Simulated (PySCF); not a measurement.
Gas-phase reaction: 2 GeO + 2 FO = 2 GeO2 + F2

Method: PySCF energies (xtb for GFN2) plus ideal-gas RRHO corrections (1 bar). † marks an energy on the PBE0/def2-TZVP geometry and frequencies; other levels use their own. CCSD(T) freezes the core. 6-31G* has spherical d functions here. Open shells (unrestricted): FO (multiplicity 2, electronic degeneracy 4); the rest are closed-shell singlets. GFN2 has no spin-polarisation term. Spin-orbit splitting is ignored; it lowers the true energy and changes the entropy of FO. B3LYP is the form with VWN-RPA correlation. Ge: all electrons, no relativistic terms. GeO2: computed as isolated molecules; such fragments, hydroxides, amides, oligomers or adducts are transient or little studied in the gas. CCSD(T) isn't extrapolated to the basis-set limit; its ΔH°(298 K) is -256.2 kJ in def2-SVP and -329.0 kJ in def2-TZVPP. The harmonic model lacks anharmonicity and excited electronic states, which grow with temperature; levels with a mode under 35 cm⁻¹ are left out. Warning, large T1 diagnostic: GeO, GeO2 (CCSD(T)/def2-TZVPP†).

ΔH° and ΔS° at 298 K: B3LYP/6-31G* -196 kJ, -186 J/K; BLYP/def2-TZVP† -282 kJ, -190 J/K; CCSD(T)/def2-TZVPP† -329 kJ, -190 J/K; GFN2-xTB -526 kJ, -180 J/K.

Question: With the heat capacities included, give log10 K (1 bar) at 500, 800, 1000, 1200, 1600 K from B3LYP/6-31G*, BLYP/def2-TZVP†, CCSD(T)/def2-TZVPP†, GFN2-xTB.

Answer: 
```
T (K)  B3LYP/6-31G*  BLYP/def2-TZVP†  CCSD(T)/def2-TZVPP†  GFN2-xTB
-----  ------------  ---------------  -------------------  --------
500            10.7             19.5                 24.5      45.6
800             3.2              8.6                 11.7      25.1
1000            0.7              5.0                  7.4      18.4
1200           -0.9              2.6                  4.7      13.9
1600           -2.9             -0.3                  1.2       8.3
```
